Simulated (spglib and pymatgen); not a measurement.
```cif
data_Ge6La2Ni2
_chemical_formula_sum 'La2 Ni2 Ge6'
_space_group_name_H-M_alt 'I4mm'
_space_group_IT_number 107
_space_group_name_Hall 'I 4 -2'
_cell_length_a 4.40206
_cell_length_b 4.40206
_cell_length_c 9.68210
_cell_angle_alpha 90.000
_cell_angle_beta 90.000
_cell_angle_gamma 90.000
loop_
_atom_site_label
_atom_site_type_symbol
_atom_site_symmetry_multiplicity
_atom_site_Wyckoff_symbol
_atom_site_fract_x
_atom_site_fract_y
_atom_site_fract_z
_atom_site_occupancy
La1 La 2 a 0.00000 0.00000 0.57190 1
Ni1 Ni 2 a 0.00000 0.00000 0.23409 1
Ge1 Ge 4 b 0.00000 0.50000 0.32993 1
Ge2 Ge 2 a 0.00000 0.00000 0.99096 1
```

Q: Which lines does a powder of this crystal give with Cu Kα1 radiation (λ = 1.54056 Å)?

A: Simulated powder pattern, Cu Kα1, λ = 1.54056 Å (kinematic, ideal powder, no thermal factors, no anomalous dispersion; the 30 strongest lines at most, above 1 %, up to 2θ = 90°):

```json
[
 {"2θ (°)": "22.16", "d (Å)": "4.007", "I/Imax (%)": "5.0", "hkl": "(101)"},
 {"2θ (°)": "28.65", "d (Å)": "3.113", "I/Imax (%)": "14", "hkl": "(110)"},
 {"2θ (°)": "34.22", "d (Å)": "2.618", "I/Imax (%)": "100", "hkl": "(112)"},
 {"2θ (°)": "34.43", "d (Å)": "2.603", "I/Imax (%)": "49", "hkl": "(103)"},
 {"2θ (°)": "37.11", "d (Å)": "2.421", "I/Imax (%)": "12", "hkl": "(004)"},
 {"2θ (°)": "40.97", "d (Å)": "2.201", "I/Imax (%)": "63", "hkl": "(200)"},
 {"2θ (°)": "47.07", "d (Å)": "1.929", "I/Imax (%)": "1.4", "hkl": "(211)"},
 {"2θ (°)": "47.55", "d (Å)": "1.911", "I/Imax (%)": "14", "hkl": "(114)"},
 {"2θ (°)": "51.52", "d (Å)": "1.773", "I/Imax (%)": "14", "hkl": "(105)"},
 {"2θ (°)": "54.56", "d (Å)": "1.681", "I/Imax (%)": "25", "hkl": "(213)"},
 {"2θ (°)": "56.46", "d (Å)": "1.628", "I/Imax (%)": "14", "hkl": "(204)"},
 {"2θ (°)": "59.33", "d (Å)": "1.556", "I/Imax (%)": "21", "hkl": "(220)"},
 {"2θ (°)": "65.05", "d (Å)": "1.433", "I/Imax (%)": "12", "hkl": "(116)"},
 {"2θ (°)": "67.19", "d (Å)": "1.392", "I/Imax (%)": "2.3", "hkl": "(310)"},
 {"2θ (°)": "67.83", "d (Å)": "1.381", "I/Imax (%)": "12", "hkl": "(215)"},
 {"2θ (°)": "70.31", "d (Å)": "1.338", "I/Imax (%)": "24", "hkl": "(312)"},
 {"2θ (°)": "70.43", "d (Å)": "1.336", "I/Imax (%)": "5.8", "hkl": "(303)"},
 {"2θ (°)": "71.43", "d (Å)": "1.320", "I/Imax (%)": "4.3", "hkl": "(107)"},
 {"2θ (°)": "72.09", "d (Å)": "1.309", "I/Imax (%)": "6.7", "hkl": "(224)"},
 {"2θ (°)": "79.06", "d (Å)": "1.210", "I/Imax (%)": "1.9", "hkl": "(008)"},
 {"2θ (°)": "79.33", "d (Å)": "1.207", "I/Imax (%)": "5.5", "hkl": "(314)"},
 {"2θ (°)": "82.39", "d (Å)": "1.170", "I/Imax (%)": "3.6", "hkl": "(305)"},
 {"2θ (°)": "84.84", "d (Å)": "1.142", "I/Imax (%)": "7.1", "hkl": "(323)"},
 {"2θ (°)": "85.78", "d (Å)": "1.132", "I/Imax (%)": "5.4", "hkl": "(217)"},
 {"2θ (°)": "88.84", "d (Å)": "1.101", "I/Imax (%)": "6.7", "hkl": "(400)"}
]
```

The structure is the DFT-relaxed one (GGA, GGA+U or r2SCAN) of Materials Project entry mp-1207245. (spglib and pymatgen; tolerance 0.01 Å.)
